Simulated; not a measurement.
Job for Zr(OH)4 (H4O4Zr), SMILES [OH][Zr]([OH])([OH])[OH], multiplicity 1, PBE-D3(BJ)/def2-SVP.

Input for the program:
```yaml
crystal:
  periodic: [false, false, false]
  atoms:
    - {symbol: Zr, position_ang: [-0.00000000, 0.00000000, 0.00000000]}
    - {symbol: O, position_ang: [1.11247341, 1.11247341, -1.11247341]}
    - {symbol: H, position_ang: [1.66338276, 1.66338276, -1.66338276]}
    - {symbol: O, position_ang: [-1.11247341, 1.11247341, 1.11247341]}
    - {symbol: H, position_ang: [-1.66338276, 1.66338276, 1.66338276]}
    - {symbol: O, position_ang: [-1.11247341, -1.11247342, -1.11247342]}
    - {symbol: H, position_ang: [-1.66338276, -1.66338276, -1.66338276]}
    - {symbol: O, position_ang: [1.11247341, -1.11247341, 1.11247341]}
    - {symbol: H, position_ang: [1.66338276, -1.66338276, 1.66338277]}
basis:
  gaussian:
    orbitals: def2-SVP
hamiltonian:
  xc: pbe
  dispersion: d3bj
relax: {f_tol: 0.002, max_steps: 200}
```

It prints:

```
WARN dft: RAYON_NUM_THREADS=2 ignored (pool sized by the plan → 2); use --threads N
Functional definition: PBE
integrals: 0.05 GiB planned
1082 factors; their error is unknown
mean field: 0.29 GiB planned
mean field evaluation 1: about -9502.9838 eV, gradient 1.2e2 eV
mean field evaluation 2: about -9322.9839 eV, gradient 2.9e2 eV
mean field evaluation 4: about -9524.9161 eV, gradient 2.4e1 eV
mean field evaluation 8: about -9526.1534 eV, gradient 2.0e-1 eV
mean field evaluation 16: about -9526.1266 eV, gradient 2.1e-4 eV
mean field -9526.12658266 eV, -350.0786948724 hartree, gradient 2.1e-5 eV, S^2 0.000000; 0 other end points of the search recorded, 0 dependent functions left out
the calculation of the forces begins
reference -9526.12666735 eV, -350.0786979845 hartree; 24, 24 occupied and 83, 83 virtual orbitals, 1082 factors
relax step   1: F+E_penalty+E_count = -9526.26900247 eV  Δ(F+E_penalty+E_count) = +0.000e0 eV  max|allowed force component| = 3.212e-1 eV/Å  Δτ_max = 0.0000 Å  (28 SCF iters, accepted)
these checks for a lower state are left out or cut short: starts, cluster_reference, orbital_swaps, neighbouring_geometries, increment
integrals: 0.05 GiB planned
1082 factors; their error is unknown
mean field: 0.28 GiB planned
mean field -9526.14695214 eV, -350.0794434368 hartree, gradient 4.2e-5 eV, S^2 0.000000; 0 other end points of the search recorded, 0 dependent functions left out
the calculation of the forces begins
reference -9526.14703682 eV, -350.0794465489 hartree; 24, 24 occupied and 83, 83 virtual orbitals, 1082 factors
relax step   2: F+E_penalty+E_count = -9526.28835710 eV  Δ(F+E_penalty+E_count) = -1.935e-2 eV  max|allowed force component| = 9.327e-2 eV/Å  Δτ_max = 0.0217 Å  (24 SCF iters, accepted)
these checks for a lower state are left out or cut short: starts, cluster_reference, orbital_swaps, neighbouring_geometries, increment
integrals: 0.05 GiB planned
1082 factors; their error is unknown
mean field: 0.28 GiB planned
mean field -9526.14752680 eV, -350.0794645553 hartree, gradient 3.8e-5 eV, S^2 0.000000; 0 other end points of the search recorded, 0 dependent functions left out
the calculation of the forces begins
reference -9526.14761148 eV, -350.0794676670 hartree; 24, 24 occupied and 83, 83 virtual orbitals, 1082 factors
relax step   3: F+E_penalty+E_count = -9526.28898957 eV  Δ(F+E_penalty+E_count) = -6.325e-4 eV  max|allowed force component| = 2.762e-3 eV/Å  Δτ_max = 0.0017 Å  (24 SCF iters, accepted)
these checks for a lower state are left out or cut short: starts, cluster_reference, orbital_swaps, neighbouring_geometries, increment
integrals: 0.05 GiB planned
1082 factors; their error is unknown
mean field: 0.28 GiB planned
mean field evaluation 32: about -9526.1739 eV, gradient 4.5e-2 eV
mean field -9526.14752730 eV, -350.0794645734 hartree, gradient 2.4e-6 eV, S^2 0.000000; 0 other end points of the search recorded, 0 dependent functions left out
the calculation of the forces begins
reference -9526.14761197 eV, -350.0794676852 hartree; 24, 24 occupied and 83, 83 virtual orbitals, 1082 factors
relax step   4: F+E_penalty+E_count = -9526.28899020 eV  Δ(F+E_penalty+E_count) = -6.335e-7 eV  max|allowed force component| = 1.269e-5 eV/Å  Δτ_max = 0.0000 Å  (18 SCF iters, accepted)
integrals: 0.05 GiB planned
1082 factors; their error is unknown
mean field: 0.28 GiB planned
mean field -9526.14752730 eV, -350.0794645734 hartree, gradient 4.6e-6 eV, S^2 0.000000; 1 other end points of the search recorded, 0 dependent functions left out
the calculation of the forces begins
reference -9526.14761197 eV, -350.0794676852 hartree; 24, 24 occupied and 83, 83 virtual orbitals, 1082 factors
Total energy: -9526.28907487 eV, -350.0846663509 hartree
Atom 0 at    -0.000000     0.000000     0.000000 Å, force     0.000000     0.000000    -0.000000 eV/Å
Atom 1 at     1.119370     1.119370    -1.119370 Å, force    -0.000009    -0.000009     0.000009 eV/Å
Atom 2 at     1.676116     1.676115    -1.676116 Å, force     0.000013     0.000013    -0.000013 eV/Å
Atom 3 at    -1.119370     1.119370     1.119370 Å, force     0.000009    -0.000009    -0.000009 eV/Å
Atom 4 at    -1.676116     1.676115     1.676116 Å, force    -0.000013     0.000013     0.000013 eV/Å
Atom 5 at    -1.119370    -1.119370    -1.119370 Å, force     0.000009     0.000009     0.000009 eV/Å
Atom 6 at    -1.676115    -1.676116    -1.676115 Å, force    -0.000013    -0.000013    -0.000013 eV/Å
Atom 7 at     1.119370    -1.119370     1.119370 Å, force    -0.000009     0.000009    -0.000009 eV/Å
Atom 8 at     1.676115    -1.676116     1.676115 Å, force     0.000013    -0.000013     0.000013 eV/Å
Dipole moment:     0.000000    -0.000000     0.000000 e Å
```

The run converged.

Cost: very roughly 12 core-seconds.
